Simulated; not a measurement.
WS2/WSe2 (heterobilayer), computed twice by G0W0.

The cell holds 6 atoms: 2 W, 2 S and 2 Se. Cell: a = 3.217 Å, b = 3.217 Å, c = 42.200 Å, α = 90.0°, β = 90.0°, γ = 120.0°. Regions: layer 1 (WS2), 3 atoms (1 W and 2 S); layer 2 (WSe2), 3 atoms (1 W and 2 Se). Vacuum lies along c.

```xyz
6
Lattice="3.2169 0.0000 0.0000 -1.6085 2.7859 0.0000 0.0000 0.0000 42.2000" Properties=species:S:1:pos:R:3
W     0.0000    1.8573   17.9011
S     1.6085    0.9286   19.4552
S     1.6085    0.9286   16.3458
W     1.6085    0.9286   24.1441
Se    0.0000    1.8573   25.8542
Se    0.0000    1.8573   22.4348
```

The structure was relaxed with PBE-D3(BJ). The runs that relaxed it are not among those shown. Spin-orbit coupling is left out unless a run names it. PAW set soft_2, made with PBE.

The first (start PBE, 9×9×1 mesh, 733 empty bands, screening to 90 eV; 1 × NVIDIA H100 80GB HBM3 (shared by 6 runs) with 3 threads of AMD EPYC 7R13 (Zen 3), shared host) gave, on its mesh: starting gap 0.98 eV, G0W0 gap 1.65 eV, mean of 1 + 4πα/V (set by the cell height) 3.76, 1.8 min.

The second gave: starting gap 0.98 eV, G0W0 gap 1.66 eV, mean of 1 + 4πα/V (set by the cell height) 3.82, 38 s.

Q: What was changed in the input? Choose among start, files, mesh, bands and cutoff, frequency model or another key.

Changed: empty bands from 733 to 303 and screening cutoff (eV) from 90.0 to 50. The starting gap stayed, which rules out the functional and points to the GW step. Other changes could give like numbers; this is the one that was made.

Limits: not at the basis limit; coarse mesh for a sheet; no spin-orbit coupling.

[Paths, hosts, dates, memory and timing lines, banners, echoed tables and standing remarks are left out of the program output.]

[Logs are printed without paths, hosts, clocks, repeated set-up lines and the standing remarks that a program may print on its own settings, such as how far it seeks lower states.]

[Runs of the session that timed out or met a known fault of the program may be left out.]

[Cells called generated may have been cut or substituted from an entry of the Crystallography Open Database or the Materials Project.]

[Hosts, paths, dates, database ids (printed as entryN), source tags and the programs' standing remarks are cut or masked in the printed files.]
